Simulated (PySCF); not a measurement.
# A small calculation by hand: entropy of an ideal gas

Mo(NH)(S)(F)(NH2) (FH3MoN2S), SMILES [NH]=[Mo](=[S])([F])[NH2], multiplicity 1.

Geometry: PBE-D3(BJ)/def2-SVP. The spin state was assumed, not searched. The structure was generated by enumeration; whether it is a known compound was not checked. The def2 effective core potentials stand for the cores of Mo; spin–orbit coupling is left out. The values are those of a single conformer.

PBE-D3(BJ)/def2-SVP run with PySCF 2.14.0 gives the harmonic wavenumbers 177, 189, 199, 230, 250, 396, 470, 507, 550, 580, 660, 667, 729, 979, 1449, 3464, 3491, 3572 cm⁻¹ and the rotational temperatures 0.1513, 0.1052, 0.0964 K. The molar mass is 178.05 g/mol, the symmetry number 1, the spin multiplicity 1.

Question: Work out the entropy at 298.15 K and 1 atm in the rigid-rotor, harmonic-oscillator model.

Answer: 
Translation (Sackur–Tetrode at 1 atm): S = R[1.5 ln M + 2.5 ln T − 1.16487] = 173.4 J/(mol K).
Rotation: q = (√π/σ) T^1.5/√(θA θB θC) = 233000, S = R[ln q + 3/2] = 115.2 J/(mol K).
Vibration: with u = 1.4388 ν/T, each mode gives R[u/(e^u − 1) − ln(1 − e^−u)]:
```json
[
 {"ν (cm⁻¹)": "177", "modes": "1", "u": "0.85", "S (J/(mol K))": "9.87"},
 {"ν (cm⁻¹)": "189", "modes": "1", "u": "0.91", "S (J/(mol K))": "9.36"},
 {"ν (cm⁻¹)": "199", "modes": "1", "u": "0.96", "S (J/(mol K))": "8.96"},
 {"ν (cm⁻¹)": "230", "modes": "1", "u": "1.11", "S (J/(mol K))": "7.86"},
 {"ν (cm⁻¹)": "250", "modes": "1", "u": "1.21", "S (J/(mol K))": "7.24"},
 {"ν (cm⁻¹)": "396", "modes": "1", "u": "1.91", "S (J/(mol K))": "4.09"},
 {"ν (cm⁻¹)": "470", "modes": "1", "u": "2.27", "S (J/(mol K))": "3.09"},
 {"ν (cm⁻¹)": "507", "modes": "1", "u": "2.45", "S (J/(mol K))": "2.68"},
 {"ν (cm⁻¹)": "550", "modes": "1", "u": "2.65", "S (J/(mol K))": "2.28"},
 {"ν (cm⁻¹)": "580", "modes": "1", "u": "2.80", "S (J/(mol K))": "2.03"},
 {"ν (cm⁻¹)": "660", "modes": "1", "u": "3.18", "S (J/(mol K))": "1.49"},
 {"ν (cm⁻¹)": "667", "modes": "1", "u": "3.22", "S (J/(mol K))": "1.45"},
 {"ν (cm⁻¹)": "729", "modes": "1", "u": "3.52", "S (J/(mol K))": "1.14"},
 {"ν (cm⁻¹)": "979", "modes": "1", "u": "4.72", "S (J/(mol K))": "0.43"},
 {"ν (cm⁻¹)": "1449", "modes": "1", "u": "6.99", "S (J/(mol K))": "0.06"}
]
```
The stiffer modes add less than 0.005 each. Sum 62.0 J/(mol K).
Spin: R ln 1 = 0.0 J/(mol K).
Total 350.6 J/(mol K); the program's own thermochemistry gives 350.6. Translation makes up 49 % and vibration 18 %. Anharmonicity, hindered rotation and orbital degeneracy are left out.
